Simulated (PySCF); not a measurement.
Gas-phase reaction: 3 GeH₂Cl₂ + 5 GeH₂ = 2 Ge₃H₈ + 2 GeCl₃

Energies from PySCF, thermal terms from the rigid-rotor harmonic-oscillator model, ideal gas at 1 bar. † marks an energy on the PBE0/def2-TZVP geometry and frequencies; other levels use their own. MP2 and CCSD(T) freeze the core. 6-31G* has spherical d functions here. Open shells (unrestricted): GeCl₃ (multiplicity 2); the rest are closed-shell singlets. B3LYP is the form with VWN-RPA correlation. Ge: all electrons, no relativistic terms. GeH₂, GeCl₃: computed as isolated molecules; such fragments, hydroxides, amides, oligomers or adducts are transient or little studied in the gas. MP2 isn't extrapolated to the basis-set limit. CCSD(T) isn't extrapolated to the basis-set limit.

```tsv
level	ΔH°(298 K), kJ
B3LYP/6-31G*	-616
BLYP/def2-TZVP†	[?]
CCSD(T)/def2-SVP†	[?]
M06-2X/def2-TZVP†	-669
MP2/def2-SVP†	-737
MP2/def2-TZVPP†	-782
PBE/def2-TZVP†	-726
PBE0/def2-TZVP	[?]
LDA/def2-TZVP†	[?]
ωB97M-V/def2-TZVP†	-664
```

Problem. Complete the blanks.

Solution. 
- BLYP/def2-TZVP†, ΔH°(298 K), kJ: -583
- CCSD(T)/def2-SVP†, ΔH°(298 K), kJ: -654
- PBE0/def2-TZVP, ΔH°(298 K), kJ: -743
- LDA/def2-TZVP†, ΔH°(298 K), kJ: -888
